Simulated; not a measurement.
Related cells compared by their lattice constants.

Cell A: K(OsO3)2 (Fd-3m), 18 atoms in the cell; this is a cell whose start was taken from, or built on, an entry of a structure database, and that this text hasn't matched to a measured one; metallic (partly filled levels) with PBE; spin state with PBE: run without spin, k-point mesh 6×6×6 on the run's own vectors.
```
KOs2O6
1.0
    0.00000     5.09194     5.09194
    5.09194     0.00000     5.09194
    5.09194     5.09194     0.00000
K Os O
2 4 12
Direct
  0.50000   0.50000   0.50000
  0.75000   0.75000   0.75000
  0.12500   0.62500   0.12500
  0.62500   0.12500   0.12500
  0.12500   0.12500   0.62500
  0.12500   0.12500   0.12500
  0.05962   0.05962   0.44038
  0.19038   0.80962   0.19038
  0.44038   0.44038   0.05962
  0.80962   0.19038   0.80962
  0.44038   0.05962   0.05962
  0.19038   0.19038   0.80962
  0.05962   0.44038   0.44038
  0.80962   0.80962   0.19038
  0.05962   0.44038   0.05962
  0.80962   0.19038   0.19038
  0.44038   0.05962   0.44038
  0.19038   0.80962   0.80962
```

Cell B: Rb(OsO3)2 (Fd-3m), 18 atoms in the cell; this is a cell whose start was taken from, or built on, an entry of a structure database, and that this text hasn't matched to a measured one; metallic (partly filled levels) with PBE; spin state with PBE: run without spin, k-point mesh 6×6×6 on the run's own vectors.
```yaml
crystal:
  lattice:
    - [0.00000, 5.10292, 5.10292]
    - [5.10292, 0.00000, 5.10292]
    - [5.10292, 5.10292, 0.00000]
  atoms:
    - { symbol: Rb, position: [0.00000, 0.00000, 0.00000] }
    - { symbol: Rb, position: [0.25000, 0.25000, 0.25000] }
    - { symbol: Os, position: [0.62500, 0.12500, 0.62500] }
    - { symbol: Os, position: [0.12500, 0.62500, 0.62500] }
    - { symbol: Os, position: [0.62500, 0.62500, 0.12500] }
    - { symbol: Os, position: [0.62500, 0.62500, 0.62500] }
    - { symbol: O, position: [0.56035, 0.56035, 0.93965] }
    - { symbol: O, position: [0.68965, 0.31035, 0.68965] }
    - { symbol: O, position: [0.93965, 0.93965, 0.56035] }
    - { symbol: O, position: [0.31035, 0.68965, 0.31035] }
    - { symbol: O, position: [0.93965, 0.56035, 0.56035] }
    - { symbol: O, position: [0.68965, 0.68965, 0.31035] }
    - { symbol: O, position: [0.56035, 0.93965, 0.93965] }
    - { symbol: O, position: [0.31035, 0.31035, 0.68965] }
    - { symbol: O, position: [0.56035, 0.93965, 0.56035] }
    - { symbol: O, position: [0.31035, 0.68965, 0.68965] }
    - { symbol: O, position: [0.93965, 0.56035, 0.93965] }
    - { symbol: O, position: [0.68965, 0.31035, 0.31035] }
```

Cell C: Cs(OsO3)2 (Fd-3m), 18 atoms in the cell; this is a cell whose start was taken from, or built on, an entry of a structure database, and that this text hasn't matched to a measured one; spin state with PBE: run without spin, k-point mesh 6×6×6 on the run's own vectors.
```xyz
18
Lattice="0.0000 5.1212 5.1212 5.1212 0.0000 5.1212 5.1212 5.1212 0.0000" Properties=species:S:1:pos:R:3 pbc="T T T"
Cs     5.1212     5.1212     5.1212
Cs     7.6818     7.6818     7.6818
Os     1.2803     3.8409     3.8409
Os     1.2803     1.2803     1.2803
Os     3.8409     1.2803     3.8409
Os     3.8409     3.8409     1.2803
O      2.5606     4.4912     2.5606
O      1.9306     5.1212     5.1212
O      2.5606     0.6300     2.5606
O      8.3117     5.1212     5.1212
O      4.4912     2.5606     2.5606
O      5.1212     5.1212     8.3117
O      0.6300     2.5606     2.5606
O      5.1212     5.1212     1.9306
O      2.5606     2.5606     0.6300
O      5.1212     1.9306     5.1212
O      2.5606     2.5606     4.4912
O      5.1212     8.3117     5.1212
```

Computed with an electronic-structure code (plane waves, PAW), the program's default PAW set. Each column's cells are at rest at that level. Cells are local rest points, mostly with their start's symmetry. The d electrons get no Hubbard U. Larger cells are relaxed on a coarser mesh till forces fall under 0.03 eV/Å, which some starts already meet. The meshes named are those of the closing points. Distinct lengths of the conventional cell; for sheets those of the run's cell.

Values (Å):

| system | PBE |
|---|---|
| A | 10.184 |
| B | 10.206 |
| C | 10.242 |

With PBE the first length is lowest for A and highest for C.

The program is a quantum-chemistry and plane-wave code.
